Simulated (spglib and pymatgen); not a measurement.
Space group P6₃/mmc (No. 194); a = b = 5.7815 Å, c = 9.6327 Å, α = β = 90.00°, γ = 120.00°

```json
[
 {"atom": "Ba", "site": "2c", "symmetry": "-6m2", "x": "0.3333", "y": "0.6667", "z": "0.2500"},
 {"atom": "Ba", "site": "2a", "symmetry": "-3m.", "x": "0.0000", "y": "0.0000", "z": "0.0000"},
 {"atom": "Ru", "site": "4f", "symmetry": "3m.", "x": "0.6667", "y": "0.3333", "z": "0.1127"},
 {"atom": "O", "site": "6h", "symmetry": "mm2", "x": "0.3638", "y": "0.1819", "z": "0.2500"},
 {"atom": "O", "site": "6g", "symmetry": ".2/m.", "x": "0.5000", "y": "0.5000", "z": "0.5000"}
]
```

In the conventional cell, repeated periodically, the O atom at (0.3638, 0.1819, 0.2500) of the first cell is removed; no atom relaxes.

### Question
Which space group has the crystal after this change?

### Answer
Orthorhombic, point group mm2 (order 4, from 24), Pearson symbol oS38. Geometry alone; nothing is said of energy. Sites in one of the equivalent settings:

Space group Amm2 (No. 38); a = 9.633 Å, b = 5.782 Å, c = 10.014 Å, α = 90.00°, β = 90.00°, γ = 90.00°

```csv
atom,site,symmetry,x,y,z
Ba,2b,mm2,0.5000,0.5000,0.1667
Ba,2a,mm2,0.0000,0.0000,0.3333
Ba,4c,.m.,0.2500,0.0000,0.0000
Ru,4c,.m.,0.1373,0.0000,0.6667
Ru,4c,.m.,0.3627,0.0000,0.3333
O,4e,m..,0.5000,0.2272,0.4091
O,4d,m..,0.0000,0.2728,0.0909
O,2a,mm2,0.0000,0.0000,0.8181
O,8f,1,0.2500,0.2500,0.2500
O,4c,.m.,0.2500,0.0000,0.5000
```

Structure: Materials Project mp-3597, relaxed with DFT. Analysis: spglib and pymatgen, 0.01 Å.
